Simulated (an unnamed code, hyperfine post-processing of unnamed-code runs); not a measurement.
# Li4Fe3CoO8: working out a paramagnetic 7Li shift

A spin-polarised calculation (DFT, PBEsol+U, plane-wave PAW, default files (PAW set soft_2), collinear spin, scalar-relativistic; the unnamed code) with all Fe moments parallel (S = 2.5 each) puts a spin density ρ↑ − ρ↓ of 0.06371 e/Å³, counted along the moments, at one Li nucleus (10 Fe through links of 90° (8) and 172 to 176° (6)). Take g = 2, spin-only moments and Θ = 0 K (a pure Curie law); γ/2π of 7Li is 16.5483 MHz/T.

**Task.** Find the contact field, the hyperfine constant and the contact shift at 330 K and 360 K, supposing that the crystal is a paramagnet with these local moments at both.

1. A spin density ρ_s carries a moment density μB ρ_s, and the contact field is B_c = (2μ₀/3) μB ρ_s. For 1 e/Å³ that is 7.769 T, so B_c = 0.495 T.

2. With H = A S·I summed over the ions, A = γB_c/(2πS) = 16.5483 × 0.495 / 2.5 = 3.28 MHz.

3. In a field B0 the paramagnet reaches only a fraction of saturation, M/M_sat = g μB (S + 1) B0 / [3 k_B (T − Θ)]. At 330 K this is 4.7495e-03 per tesla, or 1.12 % at 2.35 T.

4. The shift is that fraction of B_c over B0, so B0 drops out: δ = 0.495 × 4.7495e-03 × 10⁶ = 2350 ppm at 330 K.

5. At 360 K it scales by (330 − Θ)/(360 − Θ) = 0.917, to 2160 ppm.

6. The sign says that the spin at the nucleus is parallel to the Fe moments, as where half-filled orbitals delocalise onto the site. Over this level and the 2 others of the session's ladder with the same moment and an open gap (any hybrids aside), the field runs from 0.445 to 0.495 T. Orbital and pseudocontact parts are not included.

Measured cost of this study's runs, whether or not they are used above (unnamed code, Li4Fe3CoO8, 16 atoms, cutoff 420 eV), all on 4 threads of AMD EPYC 9R14 (Zen 4), shared host:

| run | level | k-mesh | runs | wall time |
| --- | --- | --- | --- | --- |
| relaxation of atoms and fields at the nuclei | PBEsol+U, spin-polarised | 4×4×4 | 1 | 19 s |
| SCF and fields at the nuclei | PBEsol+U, spin-polarised | 4×4×4 | 3 | 9.1 to 14 s each |
| SCF and fields at the nuclei | LDA+U, spin-polarised | 4×4×4 | 1 | 6.9 s |
| SCF and fields at the nuclei (altered settings) | PBEsol+U, spin-polarised | 4×4×4 | 1 | 9.3 s |
| SCF and fields at the nuclei (altered settings) | PBEsol+U, spin-polarised | 3×3×3 | 1 | 6 s |

[Hosts, paths, dates, database ids (printed as entryN), source tags and the programs' standing remarks are cut or masked in the printed files.]
